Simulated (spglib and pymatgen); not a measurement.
## Yb5CdCu2 in I4/mcm

Space group I4/mcm (No. 140); a = b = 7.778 Å, c = 14.394 Å, α = β = γ = 90.00°

```tsv
atom	site	symmetry	x	y	z
Yb	4c	4/m..	0.0000	0.0000	0.0000
Yb	16l	..m	0.3330	0.1670	0.1372
Cd	4a	422	0.0000	0.0000	0.2500
Cu	8h	m.2m	0.1179	0.3821	0.0000
```

In the conventional cell, repeated periodically, the Cd atom at (0.0000, 0.0000, 0.2500) of the first cell is replaced by Sc; no atom relaxes.

Question: Give the symmetry of the changed crystal and its independent sites.

Answer: Tetragonal, point group 422 (order 8, from 16), Pearson symbol tP32. (No energy is implied.) Sites in one of the equivalent settings:

Space group P422 (No. 89); a = 7.7779 Å, b = 7.7779 Å, c = 14.3935 Å, α = 90.00°, β = 90.00°, γ = 90.00°

```
atom  site  symmetry       x       y       z
----  ----  --------  ------  ------  ------
Yb      2h       4..  0.5000  0.5000  0.2500
Yb      2g       4..  0.0000  0.0000  0.2500
Yb      8p         1  0.1670  0.3330  0.1128
Sc      1a       422  0.0000  0.0000  0.0000
Cd      1c       422  0.5000  0.5000  0.0000
Cu      8p         1  0.3821  0.1178  0.2500
Yb      8p         1  0.1670  0.3330  0.3872
Cd      1d       422  0.5000  0.5000  0.5000
Cd      1b       422  0.0000  0.0000  0.5000
```

The structure is the DFT-relaxed one (GGA, GGA+U or r2SCAN) of Materials Project entry mp-1190072. Worked out with spglib and pymatgen to 0.01 Å.
